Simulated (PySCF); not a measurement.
Gas-phase reaction: GeH2 + Ge2H6 ⇌ Ge3H8

Method: PySCF energies plus ideal-gas RRHO corrections (1 bar). † marks an energy on the PBE0/def2-TZVP geometry and frequencies. MP2 and CCSD(T) freeze the core. All species are closed-shell singlets. B3LYP is the form with VWN-RPA correlation. Ge: all electrons, no relativistic terms. GeH2: computed as isolated molecules; such fragments, hydroxides, amides, oligomers or adducts are transient or little studied in the gas. MP2 isn't extrapolated to the basis-set limit; its ΔH°(298 K) is -203.5 kJ in def2-SVP and -216.5 kJ in def2-TZVPP. CCSD(T) isn't extrapolated to the basis-set limit. The harmonic model lacks anharmonicity and excited electronic states, which grow with temperature; levels with a mode under 35 cm⁻¹ are left out. Internal rotation in Ge2H6, Ge3H8 is treated as a harmonic vibration of one conformer, which makes the entropy rough.

ΔH° and ΔS° at 298 K: B3LYP/def2-TZVP† -167 kJ, -134 J/K; CCSD(T)/def2-SVP† -184 kJ, -134 J/K; HF/def2-TZVP† -161 kJ, -134 J/K; M06-2X/def2-TZVP† -185 kJ, -134 J/K; MP2/def2-TZVPP† -216 kJ, -134 J/K; PBE0/def2-QZVP† -197 kJ, -134 J/K.

Problem. With the heat capacities included, give log10 K (1 bar) at 600, 800, 1200, 1400, 1800 K from B3LYP/def2-TZVP†, CCSD(T)/def2-SVP†, HF/def2-TZVP†, M06-2X/def2-TZVP†, MP2/def2-TZVPP†, PBE0/def2-QZVP†.

Solution. 
```csv
T (K),B3LYP/def2-TZVP†,CCSD(T)/def2-SVP†,HF/def2-TZVP†,M06-2X/def2-TZVP†,MP2/def2-TZVPP†,PBE0/def2-QZVP†
600,7.7,9.1,7.1,9.2,12.0,10.3
800,4.1,5.2,3.7,5.3,7.3,6.1
1200,0.7,1.4,0.4,1.4,2.8,2.0
1400,-0.3,0.3,-0.5,0.4,1.5,0.8
1800,-1.5,-1.1,-1.7,-1.0,-0.1,-0.7
```
